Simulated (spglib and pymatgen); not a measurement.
```
Ba3(CdAs2)2
1.0
    8.62593    -2.31703     0.00000
    8.62593     2.31703     0.00000
   -2.78811     0.00000     6.82986
Ba Cd As
3 2 4
Direct
  0.85760   0.85760   0.42174
  0.14240   0.14240   0.57826
  0.00000   0.00000   0.00000
  0.66952   0.66952   0.97150
  0.33048   0.33048   0.02850
  0.79298   0.79298   0.81036
  0.20702   0.20702   0.18964
  0.50618   0.50618   0.67425
  0.49382   0.49382   0.32575
```

Q: Compute the reciprocal basis b1, b2, b3 (a_i·b_j = 2π δ_ij).

A: rows in 1/Å:
```
 0.3642  -1.3559   0.1487
 0.3642   1.3559   0.1487
 0.0000   0.0000   0.9200
```

Zone volume 0.9086 Å⁻³.

Q: Reduce the Γ-centred 8×8×6 Monkhorst–Pack mesh by symmetry and time reversal: how many points are left?

A: 114 of 384.

Structure: Materials Project mp-1080464, relaxed with DFT. By spglib and pymatgen, symprec 0.01 Å.
